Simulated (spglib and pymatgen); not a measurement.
An unreduced description of a crystal follows.

```yaml
crystal:
  lattice:
    - [-0.08733, -0.15086, -4.23528]
    - [-5.49246, -8.40708, 0.41270]
    - [-1.28456, 7.23449, 4.01126]
  atoms:
    - { symbol: Co, position: [0.27257, 0.01735, 0.62061] }
    - { symbol: Co, position: [0.31789, 0.69687, 0.16593] }
    - { symbol: Co, position: [0.13837, 0.51735, 0.48641] }
    - { symbol: Co, position: [0.45209, 0.19687, 0.30013] }
    - { symbol: Ge, position: [0.84619, 0.55925, 0.69423] }
    - { symbol: Ge, position: [0.94191, 0.65497, 0.28995] }
    - { symbol: Ge, position: [0.64855, 0.05925, 0.49659] }
    - { symbol: Ge, position: [0.74427, 0.15497, 0.09231] }
    - { symbol: Y, position: [0.32968, 0.34405, 0.67772] }
    - { symbol: Y, position: [0.26078, 0.37017, 0.10882] }
    - { symbol: Y, position: [0.85580, 0.87017, 0.70384] }
    - { symbol: Y, position: [0.73466, 0.84405, 0.08270] }
```

Q: Reduce this cell to its standard setting and name the space group.

A: Orthorhombic, point group mmm, Pearson symbol oP12; the primitive cell holds 12 atoms. Sites, in one of the equivalent choices of origin:

Space group Pnma (No. 62); a = 6.9933 Å, b = 4.2389 Å, c = 7.2187 Å, α = β = γ = 90.00°

| atom | site | symmetry | x | y | z |
|---|---|---|---|---|---|
| Y | 4c | .m. | 0.0131 | 0.2500 | 0.7025 |
| Co | 4c | .m. | 0.3398 | 0.2500 | 0.4329 |
| Ge | 4c | .m. | 0.2021 | 0.2500 | 0.0988 |

Structure: Materials Project mp-1101785, relaxed with DFT. By spglib and pymatgen, symprec 0.01 Å.
